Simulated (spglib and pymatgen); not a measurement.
Space group Fm-3m (No. 225); a = b = c = 8.0030 Å, α = β = γ = 90.00°

```json
[
 {"atom": "Sr", "site": "8c", "symmetry": "-43m", "x": "0.2500", "y": "0.2500", "z": "0.2500"},
 {"atom": "Mg", "site": "4b", "symmetry": "m-3m", "x": "0.5000", "y": "0.5000", "z": "0.5000"},
 {"atom": "Mo", "site": "4a", "symmetry": "m-3m", "x": "0.0000", "y": "0.0000", "z": "0.0000"},
 {"atom": "O", "site": "24e", "symmetry": "4m.m", "x": "0.0000", "y": "0.0000", "z": "0.2427"}
]
```

Q: What layers does a cut along (111) meet, and what is the surface unit cell?

A: Surface mesh 5.659 Å × 5.659 Å, angle 120.0°, area 27.73 Å². The stacking repeats (up to a lateral shift) every 4.621 Å. Layers (atoms within 0.1 Å grouped), per mesh:

| layer | height (Å) | atoms | formal charge | gap to next (Å) |
|---|---|---|---|---|
| 1 | 0.03 | Sr O3 | -4 | 1.13 |
| 2 | 1.16 | Mo | +6 | 1.13 |
| 3 | 2.29 | O3 Sr | -4 | 1.18 |
| 4 | 3.47 | Mg | +2 | 1.18 |

With formal charges Sr +2, Mg +2, Mo +6, O -2: every repeat unit of whole layers carries a dipole, Tasker type III (polar); the ideal cut needs charge compensation.

Structure: Materials Project mp-1206730, relaxed with DFT. Analysis: spglib and pymatgen, 0.01 Å.
